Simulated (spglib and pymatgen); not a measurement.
Simulated powder pattern, Co Kα, λ = 1.79026 Å (kinematic, ideal powder, no thermal factors, no anomalous dispersion; the 14 strongest lines at most, above 1 %, up to 2θ = 90°):

```
2θ (°)  I/Imax (%)
------  ----------
23.22           21
32.37           49
34.44           48
44.78          100
46.96           76
47.47           16
48.50           78
49.15          9.4
51.04          9.9
62.65           13
67.31           21
67.67           17
82.99           22
86.42           30
```

Question: To which candidate does the pattern belong?
(A) AlAu2, Pnnm (No. 58), a = 8.8948 Å, b = 17.2167 Å, c = 3.2151 Å, α = β = γ = 90.00°
(B) AlP, P6₃mc (No. 186), a = b = 3.8635 Å, c = 6.3414 Å, α = β = 90.00°, γ = 120.00°
(C) CdAu, P31m (No. 157), a = b = 8.2176 Å, c = 5.8304 Å, α = β = 90.00°, γ = 120.00°
(D) Sn2Au, Pbca (No. 61), a = 6.9561 Å, b = 7.0665 Å, c = 12.0363 Å, α = β = γ = 90.00°

Answer: A, AlAu2, Pnnm (No. 58), a = 8.8948 Å, b = 17.2167 Å, c = 3.2151 Å, α = β = γ = 90.00°

Other candidates: CdAu, DFT-relaxed, Materials Project mp-16886; AlP, DFT-relaxed, Materials Project mp-8880; Sn2Au, DFT-relaxed, Materials Project mp-1462.

Coordinates from mp-30550 of the Materials Project (computed, not measured). (spglib and pymatgen; tolerance 0.01 Å.)
